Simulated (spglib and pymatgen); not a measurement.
```cif
data_B8Mo6Ti6
_chemical_formula_sum 'Ti6 B8 Mo6'
_space_group_name_H-M_alt 'Amm2'
_space_group_IT_number 38
_space_group_name_Hall 'A 2 -2'
_cell_length_a 3.16808
_cell_length_b 8.45401
_cell_length_c 8.52871
_cell_angle_alpha 90.000
_cell_angle_beta 90.000
_cell_angle_gamma 90.000
loop_
_atom_site_label
_atom_site_type_symbol
_atom_site_symmetry_multiplicity
_atom_site_Wyckoff_symbol
_atom_site_fract_x
_atom_site_fract_y
_atom_site_fract_z
_atom_site_occupancy
Ti1 Ti 4 d 0.00000 0.25043 0.24932 1
Ti2 Ti 2 b 0.50000 0.50000 0.32468 1
B1 B 2 a 0.00000 0.00000 0.39166 1
B2 B 2 a 0.00000 0.00000 0.60789 1
B3 B 4 d 0.00000 0.10777 0.00017 1
Mo1 Mo 2 b 0.50000 0.50000 0.67882 1
Mo2 Mo 4 e 0.50000 0.17712 0.49898 1
```

### Question
Do the factor-group analysis of the Γ-point phonons.

### Answer
Point group mm2, 10 atoms in the primitive cell, 30 modes. Γ = 10A1 + 3A2 + 7B1 + 10B2. Acoustic: A1 + B1 + B2. IR active: 9A1 + 6B1 + 9B2. Raman active: 9A1 + 3A2 + 6B1 + 9B2. Silent: none. (Labels as in phonopy's character tables, standard setting.)

Coordinates from mp-1217082 of the Materials Project (computed, not measured). (spglib and pymatgen; tolerance 0.01 Å.)
